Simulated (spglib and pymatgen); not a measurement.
Simulated powder pattern, Fe Kα, λ = 1.93735 Å (kinematic, ideal powder, no thermal factors, no anomalous dispersion; the 14 strongest lines at most, above 1 %, up to 2θ = 90°):

```
2θ (°)  I/Imax (%)
------  ----------
20.03          7.8
27.70           45
36.41          100
40.72           15
41.91           16
42.53           96
57.20           30
60.34           59
61.24          6.8
73.82           28
76.12           11
77.82           26
78.91           14
84.33          6.2
```

**Question.** Pick the candidate that matches the pattern.
A) Hg(SbO3)2, P-31m (No. 162), a = b = 5.2978 Å, c = 4.9242 Å, α = β = 90.00°, γ = 120.00°
B) KSbO3, R-3, hexagonal axes (No. 148), a = b = 5.3978 Å, c = 18.2673 Å, α = β = 90.00°, γ = 120.00°
C) PrAgSb2, P4/nmm, origin choice 1 (No. 129), a = b = 4.3719 Å, c = 10.9744 Å, α = β = γ = 90.00°
D) AgSbO3, R-3, hexagonal axes (No. 148), a = b = 5.3422 Å, c = 16.7064 Å, α = β = 90.00°, γ = 120.00°

**Answer.** D, AgSbO3, R-3, hexagonal axes (No. 148), a = b = 5.3422 Å, c = 16.7064 Å, α = β = 90.00°, γ = 120.00°

Other candidates: PrAgSb2, DFT-relaxed, Materials Project mp-1079478; KSbO3, DFT-relaxed, Materials Project mp-547792; Hg(SbO3)2, DFT-relaxed, Materials Project mp-754065.

Coordinates from mp-545999 of the Materials Project (computed, not measured). Analysis: spglib and pymatgen, 0.01 Å.
